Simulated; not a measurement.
Input (MP2/def2-TZVP):

Input for the program:
```yaml
crystal:
  periodic: [false, false, false]
  atoms:
    - {symbol: Al, position_ang: [-0.00000000, -0.00000000, -0.68151076]}
    - {symbol: F, position_ang: [0.00000000, 0.00000000, 0.98440443]}
basis:
  gaussian:
    orbitals: def2-TZVP
magnetization: {spin_polarized: true, initial_magnetization: 2}
correlation: {method: mp2, electrons: outside_noble_gas}
relax: {f_tol: 0.003, max_steps: 100}
```

Output:

```
Functional definition: HF
these checks for a lower state are left out or cut short: cluster_reference
integrals: 0.02 GiB planned
465 factors; integrals over basis functions are off by at most 6.7e-4 eV
mean field: 0.11 GiB planned
mean field evaluation 1: about -9287.5107 eV, gradient 2.0e1 eV
mean field evaluation 2: about -9287.5118 eV, gradient 2.0e1 eV
mean field evaluation 4: about -9289.5002 eV, gradient 2.6e0 eV
mean field evaluation 8: about -9289.6463 eV, gradient 1.8e-1 eV
mean field evaluation 16: about -9289.6468 eV, gradient 1.2e-2 eV
mean field -9289.64676913 eV, -341.3882220168 hartree, gradient 2.7e-6 eV, S^2 2.001037; 2 other end points of the search recorded, 0 dependent functions left out
6 core orbitals not correlated
reference -9289.64676913 eV, -341.3882220168 hartree; 6, 4 occupied and 56, 58 virtual orbitals, 465 factors
densities: 0.10 GiB planned
second order -7.68370599 eV of doubles, -0.00000000 eV of singles
the calculation of the forces begins
relax step   1: F+E_penalty+E_count = -9297.33047512 eV  Δ(F+E_penalty+E_count) = +0.000e0 eV  max|allowed force component| = 8.462e-2 eV/Å  Δτ_max = 0.0000 Å  (76 SCF iters, accepted)
these checks for a lower state are left out or cut short: starts, cluster_reference, orbital_swaps, neighbouring_geometries, increment
integrals: 0.02 GiB planned
465 factors; integrals over basis functions are off by at most 6.7e-4 eV
mean field: 0.11 GiB planned
mean field evaluation 32: about -9289.6478 eV, gradient 2.4e-6 eV
mean field -9289.64784390 eV, -341.3882615138 hartree, gradient 2.4e-6 eV, S^2 2.001035; 0 other end points of the search recorded, 0 dependent functions left out
6 core orbitals not correlated
reference -9289.64784390 eV, -341.3882615138 hartree; 6, 4 occupied and 56, 58 virtual orbitals, 465 factors
densities: 0.10 GiB planned
second order -7.68271425 eV of doubles, -0.00000000 eV of singles
the calculation of the forces begins
relax step   2: F+E_penalty+E_count = -9297.33055815 eV  Δ(F+E_penalty+E_count) = -8.303e-5 eV  max|allowed force component| = 5.160e-2 eV/Å  Δτ_max = 0.0006 Å  (26 SCF iters, accepted)
these checks for a lower state are left out or cut short: starts, cluster_reference, orbital_swaps, neighbouring_geometries, increment
integrals: 0.02 GiB planned
465 factors; integrals over basis functions are off by at most 6.6e-4 eV
mean field: 0.11 GiB planned
mean field -9289.64944256 eV, -341.3883202636 hartree, gradient 1.4e-6 eV, S^2 2.001032; 0 other end points of the search recorded, 0 dependent functions left out
6 core orbitals not correlated
reference -9289.64944256 eV, -341.3883202636 hartree; 6, 4 occupied and 56, 58 virtual orbitals, 465 factors
densities: 0.10 GiB planned
second order -7.68116440 eV of doubles, -0.00000000 eV of singles
the calculation of the forces begins
relax step   3: F+E_penalty+E_count = -9297.33060696 eV  Δ(F+E_penalty+E_count) = -4.881e-5 eV  max|allowed force component| = 3.319e-4 eV/Å  Δτ_max = 0.0010 Å  (26 SCF iters, accepted)
these checks for a lower state are left out or cut short: cluster_reference
integrals: 0.02 GiB planned
465 factors; integrals over basis functions are off by at most 6.6e-4 eV
mean field: 0.11 GiB planned
mean field evaluation 64: about -9289.6494 eV, gradient 2.3e-5 eV
mean field -9289.64944256 eV, -341.3883202636 hartree, gradient 1.4e-6 eV, S^2 2.001032; 3 other end points of the search recorded, 0 dependent functions left out
6 core orbitals not correlated
reference -9289.64944256 eV, -341.3883202636 hartree; 6, 4 occupied and 56, 58 virtual orbitals, 465 factors
densities: 0.10 GiB planned
second order -7.68116440 eV of doubles, -0.00000000 eV of singles
the calculation of the forces begins
Total energy: -9297.33060696 eV, -341.6705978487 hartree
Atom 0 at    -0.000000    -0.000000    -0.679951 Å, force     0.000000    -0.000000    -0.000332 eV/Å
Atom 1 at     0.000000     0.000000     0.982845 Å, force    -0.000000     0.000000     0.000332 eV/Å
Dipole moment:    -0.000000    -0.000000    -0.381228 e Å
Checks for a lower state left out: cluster_reference
```

This is an excited triplet: at this geometry the singlet lies 3.28 eV lower at CCSD(T)/CBS(aug-cc-pV(T+d)Z,aug-cc-pV(Q+d)Z).
